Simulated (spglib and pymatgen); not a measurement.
Ba2YCoO5: a form to analyse

```cif
data_Ba8Co4O20Y4
_chemical_formula_sum 'Ba8 Y4 Co4 O20'
_space_group_name_H-M_alt 'P21/c'
_space_group_IT_number 14
_space_group_name_Hall '-P 2ybc'
_cell_length_a 7.90624
_cell_length_b 6.11339
_cell_length_c 14.51029
_cell_angle_alpha 90.000
_cell_angle_beta 121.296
_cell_angle_gamma 90.000
loop_
_atom_site_label
_atom_site_type_symbol
_atom_site_symmetry_multiplicity
_atom_site_Wyckoff_symbol
_atom_site_fract_x
_atom_site_fract_y
_atom_site_fract_z
_atom_site_occupancy
Ba1 Ba 4 e 0.13060 0.74160 0.13980 1
Ba2 Ba 4 e 0.39230 0.24610 0.38480 1
Y1 Y 4 e 0.36440 0.24800 0.12860 1
Co1 Co 4 e 0.84720 0.24180 0.09340 1
O1 O 4 e 0.66080 0.25530 0.13220 1
O2 O 4 e 0.11500 0.26220 0.17110 1
O3 O 4 e 0.52280 0.46020 0.26940 1
O4 O 4 e 0.24020 0.52920 0.01100 1
O5 O 4 e 0.21530 0.47230 0.48200 1
```

### Question
Compute the powder pattern for Cu Kα radiation (λ = 1.54184 Å).

### Answer
Simulated powder pattern, Cu Kα, λ = 1.54184 Å (kinematic, ideal powder, no thermal factors, no anomalous dispersion; the 30 strongest lines at most, above 1 %, up to 2θ = 90°):

| 2θ (°) | d (Å) | I/Imax (%) | hkl |
|---|---|---|---|
| 20.40 | 4.353 | 12 | (012) |
| 22.50 | 3.951 | 5.6 | (-2 0 2) |
| 28.67 | 3.114 | 6.5 | (-1 1 4) |
| 28.80 | 3.100 | 53 | (004) |
| 29.22 | 3.057 | 63 | (020) |
| 30.23 | 2.957 | 100 | (210) |
| 30.88 | 2.896 | 97 | (-2 1 4) |
| 36.30 | 2.475 | 7.8 | (202) |
| 37.19 | 2.418 | 14 | (-2 2 2) |
| 37.40 | 2.404 | 6.1 | (-2 0 6) |
| 37.69 | 2.386 | 5.8 | (104)+(-3 1 2) |
| 41.49 | 2.176 | 60 | (024) |
| 45.93 | 1.976 | 24 | (-4 0 4) |
| 51.51 | 1.774 | 18 | (214) |
| 52.44 | 1.745 | 22 | (230) |
| 52.77 | 1.735 | 17 | (-2 1 8) |
| 52.86 | 1.732 | 22 | (-2 3 4) |
| 54.32 | 1.689 | 9.3 | (400) |
| 55.37 | 1.659 | 18 | (-4 2 4) |
| 55.93 | 1.644 | 6.5 | (-4 0 8) |
| 59.66 | 1.550 | 5.6 | (008) |
| 60.58 | 1.528 | 10 | (040) |
| 62.86 | 1.478 | 16 | (420) |
| 64.34 | 1.448 | 12 | (-4 2 8) |
| 68.41 | 1.371 | 8.0 | (234)+(-4 1 10) |
| 68.44 | 1.371 | 9.2 | (044) |
| 69.47 | 1.353 | 6.5 | (-2 3 8) |
| 74.88 | 1.268 | 7.5 | (-6 1 4) |
| 75.91 | 1.253 | 6.9 | (-6 1 8) |
| 79.24 | 1.209 | 8.2 | (-4 4 4) |

Coordinates from mp-1205054 of the Materials Project (computed, not measured). By spglib and pymatgen, symprec 0.01 Å.
